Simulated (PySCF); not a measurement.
Gas-phase reaction: 3 C2H5F → CH3CF3 + 4 CH3

Method: PySCF energies plus ideal-gas RRHO corrections (1 bar). † marks an energy on the PBE0/def2-TZVP geometry and frequencies; other levels use their own. MP2 freezes the core. 6-31G* has spherical d functions here. Open shells (unrestricted): CH3 (multiplicity 2); the rest are closed-shell singlets. B3LYP is the form with VWN-RPA correlation. MP2 isn't extrapolated to the basis-set limit.

```tsv
level	ΔH°(298 K), kJ
B3LYP/def2-TZVP†	[?]
HF/6-31G*	[?]
MP2/def2-SVP†	[?]
PBE0/def2-SVP†	635
PBE0/def2-TZVP	631
r2SCAN/def2-TZVP†	571
LDA/def2-TZVP†	[?]
ωB97M-V/def2-TZVP†	653
```

**Question.** Complete the blanks.

**Answer.** 
- B3LYP/def2-TZVP†, ΔH°(298 K), kJ: 613
- HF/6-31G*, ΔH°(298 K), kJ: 379
- MP2/def2-SVP†, ΔH°(298 K), kJ: 633
- LDA/def2-TZVP†, ΔH°(298 K), kJ: 789
